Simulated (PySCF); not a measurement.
F3Si, SMILES F[Si](F)F (connectivity only; charge and spin as stated), charge +1, multiplicity 1.

Geometry: TPSSh-D3(BJ)/def2-TZVP. The multiplicity is an assumed one; other spin states were not compared. The isomer is the one that the SMILES or the coordinates give; other isomers of the formula were not compared.

All values below come from PySCF with CAM-B3LYP/def2-TZVPD.

```
Item                                                              Result
------------------------------------------------  ----------------------
total energy                                          -588.92271 hartree
point group                                                          D3h
highest occupied level                                         -22.00 eV
lowest empty level                                              -8.78 eV
orbital gap                                                     13.23 eV
dipole moment about the centre of nuclear charge                  0.00 D
mean static polarisability                          17.6 bohr³ (2.61 Å³)
polarisability, principal values                  14.9, 18.9, 18.9 bohr³
```
